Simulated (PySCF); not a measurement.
Gas-phase reaction: 5 CH2F + C2F5 → 2 C2HF5 + C3H8

Energies from PySCF, thermal terms from the rigid-rotor harmonic-oscillator model, ideal gas at 1 bar. † marks an energy on the PBE0/def2-TZVP geometry and frequencies; other levels use their own. Open shells (unrestricted): CH2F (multiplicity 2), C2F5 (multiplicity 2); the rest are closed-shell singlets. B3LYP is the form with VWN-RPA correlation. CH2F, C2F5: computed as isolated molecules; such fragments, hydroxides, amides, oligomers or adducts are transient or little studied in the gas.

```
level             ΔH°(298 K), kJ
----------------  --------------
B3LYP/def2-TZVP†           -1166
BLYP/def2-TZVP†            -1122
PBE/def2-TZVP†               [?]
PBE0/def2-TZVP               [?]
LDA/def2-TZVP†             -1447
```

**Question.** Complete the blanks.

**Answer.** 
- PBE/def2-TZVP†, ΔH°(298 K), kJ: -1212
- PBE0/def2-TZVP, ΔH°(298 K), kJ: -1224
